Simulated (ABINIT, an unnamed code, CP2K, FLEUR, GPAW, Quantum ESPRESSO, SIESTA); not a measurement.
**Code comparison for CdPbF6 (P1, 8 atoms in the cell)**

Self-consistent single point.

```
CELL_PARAMETERS angstrom
      2.64395     1.52649     5.11194
     -2.64395     1.52649     5.11194
      0.00000    -3.05297     5.11194
ATOMIC_POSITIONS crystal
  Cd 0.50875 0.50116 0.49611
  Pb 0.00110 0.99800 0.00216
  F  0.23730 0.60887 0.91307
  F  0.75486 0.39240 0.08758
  F  0.91460 0.24163 0.60508
  F  0.07982 0.75804 0.40344
  F  0.60308 0.91667 0.23472
  F  0.40049 0.08322 0.75784
```

All programs got the same cell, k-point mesh and kind of occupations (in the unnamed code's words: kpoints.mp_grid.grid = 3 3 3; scf.occupations.method = fermi_dirac; scf.occupations.width = 0.0007 Ry); potentials, basis and cutoffs are each program's usual ones.

| code | model | pressure (GPa) | largest force (eV/Å) | gap on the mesh (eV) | cutoff |
|---|---|---|---|---|---|
| CP2K | LDA (Pade form), GPW, DZVP-MOLOPT-SR-GTH basis, GTH-PADE potentials (GTH_POTENTIALS) | -4.71 | 0.586 | 2.229 | grid 550 Ry |
| ABINIT | LDA (PW92), PAW (JTH v2.0 LDA PAW) | -4.25 | 0.346 | 2.212 | 24 Ha |
| unnamed code | LDA (PW92), PAW files made with PBE | -4.39 | 0.346 | 2.261 | 30.9 Ry |
| Quantum ESPRESSO | LDA (PZ), GBRV 1.5 ultrasoft (LDA) pseudopotentials | -4.30 | 0.360 | 2.199 | 40 Ry |
| SIESTA | LDA PW92, numerical atomic orbitals TZP, PseudoDojo LDA standard norm-conserving potentials (rewritten from UPF to PSML) | -6.84 | 0.432 | 2.192 | grid 400 Ry |
| GPAW | LDA (Perdew-Wang 92), GPAW PAW datasets LDA (gpaw-data 1.0.1) | – | 0.376 | 2.258 | 900 eV |
| FLEUR | LDA (Perdew-Zunger), all-electron FLAPW (FLEUR), scalar-relativistic valence | – | – | 2.304 | Kmax 4.6 1/bohr |

Size of the force on each atom (eV/Å): Sizes of forces hide their directions.

| code | Cd1 | Pb2 | F3 | F4 | F5 | F6 | F7 | F8 |
|---|---|---|---|---|---|---|---|---|
| CP2K | 0.386 | 0.189 | 0.287 | 0.397 | 0.545 | 0.547 | 0.548 | 0.586 |
| ABINIT | 0.346 | 0.217 | 0.249 | 0.179 | 0.150 | 0.323 | 0.181 | 0.306 |
| unnamed code | 0.346 | 0.219 | 0.225 | 0.157 | 0.159 | 0.327 | 0.186 | 0.314 |
| Quantum ESPRESSO | 0.360 | 0.214 | 0.172 | 0.124 | 0.200 | 0.333 | 0.214 | 0.333 |
| SIESTA | 0.372 | 0.251 | 0.432 | 0.319 | 0.111 | 0.295 | 0.144 | 0.238 |
| GPAW | 0.344 | 0.212 | 0.180 | 0.158 | 0.233 | 0.376 | 0.253 | 0.374 |

A dash marks a value that a program does not give, or that is left out as unsure.

Gaps are read on the mesh.

The spread over the programs that give each value: pressure within 2.59 GPa; largest force within 0.240 eV/Å; gap on the mesh within 0.112 eV.

The starting cell comes from a database of computed structures (which also holds hypothetical and non-ambient phases and stackings), without a prior relaxation at this level. Its atoms were displaced at random from the sites of space group no. 148. On the unnamed code's run: Spin-orbit coupling is off. In the base run, with a pressure of about -4 GPa the cell is away from its equilibrium volume at this level.

Q: Why do the programs differ, and what cannot be compared?

A: Differences of this kind can come from the potentials, where these differ, and from what each basis and cutoff leave unconverged. The valence holds different numbers of electrons (CP2K 58, ABINIT 68, the unnamed code 76, Quantum ESPRESSO 68, SIESTA 76, GPAW 68, FLEUR 74). The zero of total energies and Fermi levels follows the potentials and each program's conventions, so they are not compared here. CP2K and SIESTA use small atom-centred bases, whose incompleteness enters pressures, forces and empty levels differently from a plane-wave cutoff. FLEUR treats all electrons, but the usual bases taken here (sphere radii, linearisation, local orbitals, empty states) were not tested for convergence, so the values are no reference for the others. The unnamed code's pressure is given at a fixed set of plane waves, as the other plane-wave codes print theirs; with its correction for the finite basis it is -3.85 GPa (the shift of 0.53 GPa shows how far the cutoff is from converged). The unnamed code's smearing width was typed in Ry to four decimals, so it matches the others to a few per cent. The pressure of GPAW is left out: its cutoff lies under the one at which its stress was checked. The same LDA comes in different parametrisations, which differ slightly. In the pressure, SIESTA (by 2.54) lies more than 1 GPa from the median of the plane-wave programs. In the force vectors, CP2K (by 0.449) and SIESTA (by 0.280) lie more than 0.08 eV/Å from the median of the plane-wave programs.

Keys are those of the unnamed code.
